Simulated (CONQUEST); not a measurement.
Consider a self-consistent single point of a (100) slab of ZnO (cut from a parent of space group no. 136; 8 atoms in the cell).

```
CELL_PARAMETERS angstrom
      3.33080     0.00000     0.00000
      0.00000     5.63951     0.00000
      0.00000     0.00000    17.50950
ATOMIC_POSITIONS crystal
  Zn 0.50000 0.18197 0.39978
  Zn 0.50000 0.81803 0.60022
  Zn 0.00000 0.68197 0.44266
  Zn 0.00000 0.31803 0.55734
  O  0.50000 0.18275 0.59997
  O  0.50000 0.81725 0.40003
  O  0.00000 0.31725 0.44241
  O  0.00000 0.68275 0.55302
```

Level of theory: PBEsol, numerical atomic orbitals double-zeta with polarisation (the shipped basis), PseudoDojo norm-conserving potentials made for PBEsol in CONQUEST.

CONQUEST settings:

- basis: DZP
- Diag.MPMeshX, Y, Z: 8 6 1
- potentials: PseudoDojo norm-conserving PBEsol
- Grid.GridCutoff: 140 Ha
- DM.SolutionMethod: diagon
- Diag.kT: 0.003675 Ha
- Diag.GammaCentred: true
- minE.SCTolerance: 1.0e-06
- SC.MaxIters: 100
- SC.LinearMixingFactor: 0.5
- SC.KerkerPreCondition: true
- SC.KerkerFactor: 0.1 1/bohr
- AtomMove.TypeOfRun: static

Results:

| Item | Result |
|---|---|
| Number of valence electrons | 104 |
| Number of bands | 128 |
| Number of k-points after the program's reduction | 31 |
| Size of the basis | 128 |
| Number of SCF iterations | 18 |
| FFT grid | 36 × 60 × 180 |
| Free energy E − TS | -24531.4107 eV |
| Top of the valence band (on the code's own zero) | -5.24 eV |
| Gap on the k-point mesh | 0.86 eV |
| Pressure averaged over the cell with its vacuum | -2.48 GPa |
| Largest force (vector length) | 2.251 eV/Å |

Forces (eV/Å):
```json
[
 {"atom": "Zn1", "Fx": "0.000", "Fy": "-1.531", "Fz": "1.377"},
 {"atom": "Zn2", "Fx": "0.000", "Fy": "1.432", "Fz": "-1.647"},
 {"atom": "Zn3", "Fx": "0.000", "Fy": "0.863", "Fz": "-1.562"},
 {"atom": "Zn4", "Fx": "0.000", "Fy": "-0.813", "Fz": "0.834"},
 {"atom": "O5", "Fx": "0.000", "Fy": "-0.928", "Fz": "-0.168"},
 {"atom": "O6", "Fx": "0.000", "Fy": "0.930", "Fz": "0.177"},
 {"atom": "O7", "Fx": "0.000", "Fy": "0.040", "Fz": "-1.289"},
 {"atom": "O8", "Fx": "0.000", "Fy": "0.018", "Fz": "2.251"}
]
```

Gaps are taken between levels on the mesh.

For comparison: a first run was changed to give this one (atom 8 moved by -0.08 angstrom along z), and from it to this one the free energy rises by 17.3 meV/atom, the largest force goes from 2.050 to 2.251 eV/Å and the gap on the mesh goes from 0.946 to 0.859 eV.

The program uses no crystal symmetry, so grid and mesh can part values that symmetry would make equal. The atom-centred basis is finite, which shifts total energies, gaps and forces against plane waves. Forces above 1 eV/Å remain at this geometry, of which the finite basis can carry a part. No dipole correction was used; where the two faces of such a cut differ, images can couple through a dipole. The bare cut can leave dangling bonds, and the run has no spin polarisation, so a lower magnetic or reconstructed surface may exist.

Cost on one core: very roughly 120 core-seconds.
